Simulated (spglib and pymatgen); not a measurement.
# Ho2PbS4: a form to analyse

The cell below is in an arbitrary setting: basis, origin, orientation and order of atoms are not standard.

```yaml
crystal:
  lattice:
    - [12.02689, -3.95670, 14.35508]
    - [-12.02689, 0.00000, -14.35508]
    - [0.00000, 0.00000, -14.35508]
  atoms:
    - { symbol: Ho, position: [0.91974, 0.73910, 0.09908] }
    - { symbol: Ho, position: [0.41974, 0.57024, 0.26794] }
    - { symbol: Ho, position: [0.41974, 0.59492, 0.73499] }
    - { symbol: Ho, position: [0.91974, 0.21442, 0.83317] }
    - { symbol: Ho, position: [0.41974, 0.09492, 0.95267] }
    - { symbol: Ho, position: [0.91974, 0.23910, 0.30022] }
    - { symbol: Ho, position: [0.41974, 0.07024, 0.46908] }
    - { symbol: Ho, position: [0.91974, 0.71442, 0.61549] }
    - { symbol: Pb, position: [0.91974, 0.37643, 0.89881] }
    - { symbol: Pb, position: [0.41974, 0.43291, 0.66935] }
    - { symbol: Pb, position: [0.41974, 0.93291, 0.34233] }
    - { symbol: Pb, position: [0.91974, 0.87643, 0.22583] }
    - { symbol: S, position: [0.41974, 0.35995, 0.40855] }
    - { symbol: S, position: [0.91974, 0.24273, 0.61912] }
    - { symbol: S, position: [0.91974, 0.52809, 0.38315] }
    - { symbol: S, position: [0.41974, 0.56661, 0.94904] }
    - { symbol: S, position: [0.41974, 0.67169, 0.47893] }
    - { symbol: S, position: [0.91974, 0.02809, 0.43817] }
    - { symbol: S, position: [0.41974, 0.78125, 0.12999] }
    - { symbol: S, position: [0.41974, 0.28125, 0.18501] }
    - { symbol: S, position: [0.41974, 0.85995, 0.74905] }
    - { symbol: S, position: [0.41974, 0.06661, 0.79524] }
    - { symbol: S, position: [0.91974, 0.44939, 0.15961] }
    - { symbol: S, position: [0.41974, 0.17169, 0.05519] }
    - { symbol: S, position: [0.91974, 0.63765, 0.51297] }
    - { symbol: S, position: [0.91974, 0.94939, 0.81911] }
    - { symbol: S, position: [0.91974, 0.13765, 0.08923] }
    - { symbol: S, position: [0.91974, 0.74273, 0.77292] }
```

Task: Find the space group, the conventional cell and the occupied Wyckoff positions.

Result: Orthorhombic, point group mmm, Pearson symbol oP28; the primitive cell holds 28 atoms. Sites, in one of the equivalent choices of origin:

Space group Pnma (No. 62); a = 12.0269 Å, b = 3.9567 Å, c = 14.3551 Å, α = β = γ = 90.00°

| atom | site | symmetry | x | y | z |
|---|---|---|---|---|---|
| Ho | 4c | .m. | 0.0597 | 0.2500 | 0.1088 |
| Ho | 4c | .m. | 0.0844 | 0.2500 | 0.6006 |
| Pb | 4c | .m. | 0.2218 | 0.2500 | 0.3365 |
| S | 4c | .m. | 0.2053 | 0.7500 | 0.1702 |
| S | 4c | .m. | 0.1266 | 0.7500 | 0.4725 |
| S | 4c | .m. | 0.4830 | 0.2500 | 0.2119 |
| S | 4c | .m. | 0.0881 | 0.2500 | 0.9231 |

Coordinates from mp-1193815 of the Materials Project (computed, not measured). By spglib and pymatgen, symprec 0.01 Å.
